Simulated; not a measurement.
Input:

Input for the program:
```yaml
crystal:
  periodic: [false, false, false]
  atoms:
    - {symbol: C, position_ang: [0.41466782, 0.50158874, 0.00509006]}
    - {symbol: C, position_ang: [0.07856360, -0.84556659, -0.00881808]}
    - {symbol: O, position_ang: [0.64057280, 1.63119465, 0.01676927]}
    - {symbol: O, position_ang: [-1.12649914, -1.18078062, -0.01193652]}
    - {symbol: H, position_ang: [0.92802219, -1.53944518, -0.01629389]}
basis:
  gaussian:
    orbitals: def2-TZVPD
hamiltonian:
  xc: {name: PBE}
magnetization: {spin_polarized: true, initial_magnetization: 1}
output: {forces: true}
```

**Question.** Which total energy does the run end on?

**Answer.** -227.03904 Eh (PBE/def2-TZVPD). The basis has 163 functions.

It need not be the lowest isomer of its formula.
